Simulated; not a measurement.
Input and output of a self-consistent single point for CuI (R3m, 2 atoms in the cell) (unnamed code).

Level of theory: PBEsol, default PAW files made with PBE (plane waves; the unnamed code).

The change in words: lattice scaled by 0.98; kpoints.mp_grid.grid: 7 7 7 → 6 6 6. Reference geometry:
```
CuI
1.0
    0.00000     3.04013     3.04013
    3.04013     0.00000     3.04013
    3.04013     3.04013     0.00000
Cu I
1 1
Direct
  0.00475   0.00475   0.00475
  0.25000   0.25000   0.25000
```

Reference input (self-consistent single point, DFT, PBEsol, plane waves, default PAW files made with PBE): basis.ecutwfc = 420 eV; kpoints.mp_grid.grid = 7 7 7; hamiltonian.xc = pbesol; hamiltonian.pseudopotentials = {kind: paw} (the program's default PAW files); scf.occupations.method = fermi_dirac; scf.occupations.width = 0.05 eV. This run's input differs from it in these lines:

Input for the unnamed code:
```diff
@@ -2,5 +2,5 @@
   lattice:
-    - [0.00000000, 3.04012500, 3.04012500]
-    - [3.04012500, 0.00000000, 3.04012500]
-    - [3.04012500, 3.04012500, 0.00000000]
+    - [0.00000000, 2.97932300, 2.97932300]
+    - [2.97932300, 0.00000000, 2.97932300]
+    - [2.97932300, 2.97932300, 0.00000000]
   atoms:
@@ -11,3 +11,3 @@
 kpoints:
-  mp_grid: { grid: [7, 7, 7] }
+  mp_grid: { grid: [6, 6, 6] }
 hamiltonian:
```

Output, abridged:

```
SCF iter   1: F=—  HF=-14021.287533 eV  |F-HF|=—  |Δ(HF+E_count)|=         —  Δρ=8.47e-3  dr2=2.20e-2  ethr=1.77e-3  ⟨swp⟩=6.0  Hψ=3442  notcnv=0
all-band conjugate gradients solve this SCF's bands
preconditioner: auto → none
SCF iter   2: F=—  HF=-14021.292028 eV  |F-HF|=—  |Δ(HF+E_count)|=   4.50e-3  Δρ=1.10e-2  dr2=4.17e-2  ethr=6.12e-5  ⟨swp⟩=2.1  Hψ=1669  notcnv=0
SCF iter   3: F=—  HF=-14021.281707 eV  |F-HF|=—  |Δ(HF+E_count)|=   1.03e-2  Δρ=1.70e-3  dr2=8.32e-4  ethr=6.12e-5  ⟨swp⟩=2.2  Hψ=1355  notcnv=0
SCF iter   4: F=—  HF=-14021.281655 eV  |F-HF|=—  |Δ(HF+E_count)|=   5.19e-5  Δρ=3.65e-4  dr2=3.56e-5  ethr=2.31e-6  ⟨swp⟩=2.0  Hψ=1088  notcnv=0
SCF iter   5: F=—  HF=-14021.281672 eV  |F-HF|=—  |Δ(HF+E_count)|=   1.62e-5  Δρ=3.68e-5  dr2=4.68e-7  ethr=9.89e-8  ⟨swp⟩=2.0  Hψ=931  notcnv=0
SCF iter   6: F=-14021.281671 eV  HF=-14021.281671 eV  |F-HF|=8.38e-9  |Δ(HF+E_count)|=   2.42e-7  Δρ=7.21e-6  dr2=3.24e-8  ethr=2.78e-10  ⟨swp⟩=7.0  Hψ=3462  notcnv=0
SCF 1 converged in 6 iterations: F = -14021.281671 eV  dr2 = 3.24e-8
Free energy (F): -14021.281671 eV
Internal energy: -14021.281671 eV  (E = F + TS)
E sigma→0 (E₀):  -14021.281671 eV
Entropy (-TS):   -0.000000 eV (-0.000 meV/atom)
Fermi energy:    9.382186 eV
--- Forces (eV/Å), atoms counted from 1 ---
  atom   1  Cu    -0.09942646    -0.09942646    -0.09942646
  atom   2  I      0.09941003     0.09941003     0.09941003
--- Stress (GPa, compression-positive) ---
       -0.383577       0.400326       0.400326
        0.400326      -0.383577       0.400326
        0.400326       0.400326      -0.383577
  P = ⅓ Tr σ = -0.3836 GPa (-3.836 kbar)
  The stress holds the Pulay correction. Without it, at fixed plane waves, as pw.x and ABINIT print it: P = -0.4310 GPa
```

The run converged in 6 iterations. Against the reference run the free energy falls by 16.4 meV/atom, the pressure goes from -2.83 to -0.38 GPa, the largest force goes from 0.123 to 0.172 eV/Å and the gap on the mesh goes from 0.976 to 1.135 eV.

The starting cell has typed, rounded lattice constants, without a prior relaxation at this level. Its lattice was rescaled by up to half a per cent. One atom was moved a little off its site on purpose. For this run, on top of that: lattice scaled by 0.98. Spin-orbit coupling is off. The unnamed code's pressure includes its estimate of the finite-basis (Pulay) stress.
